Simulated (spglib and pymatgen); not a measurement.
Space group P3₁21 (No. 152); a = 6.4365 Å, b = 6.4365 Å, c = 15.8310 Å, α = 90.00°, β = 90.00°, γ = 120.00°

```
atom  site  symmetry       x       y       z
----  ----  --------  ------  ------  ------
Ba      3b       .2.  0.4264  0.4264  0.5000
Cu      6c         1  0.4338  0.3698  0.2548
Sn      3a       .2.  0.2950  0.2950  0.0000
S       6c         1  0.1133  0.3481  0.3308
S       6c         1  0.5009  0.0604  0.2131
```

In the conventional cell, repeated periodically, the Ba atom at (0.4264, 0.4264, 0.5000) of the first cell is removed; no atom relaxes.

Task: Which space group has the crystal after this change?

Result: Monoclinic, point group 2 (order 2, from 6), Pearson symbol mS46. Sites in one of the equivalent settings:

Space group C2 (No. 5); a = 11.1483 Å, b = 6.4365 Å, c = 15.8310 Å, α = 90.00°, β = 90.00°, γ = 90.00°

```csv
atom,site,symmetry,x,y,z
Ba,4c,1,0.2868,0.2868,0.8333
Cu,4c,1,0.0320,0.4018,0.2548
Cu,4c,1,0.3151,0.2510,0.0785
Cu,4c,1,0.2831,0.3471,0.5881
Sn,4c,1,0.3525,0.3525,0.3333
Sn,2a,2,0.0000,0.2950,0.0000
S,4c,1,0.0566,0.7086,0.3358
S,4c,1,0.1174,0.2307,0.6692
S,4c,1,0.3260,0.5608,0.0025
S,4c,1,0.2504,0.1900,0.4536
S,4c,1,0.4698,0.0293,0.1203
S,4c,1,0.2202,0.2806,0.2131
```

Structure: Materials Project mp-17954, relaxed with DFT. By spglib and pymatgen, symprec 0.01 Å.
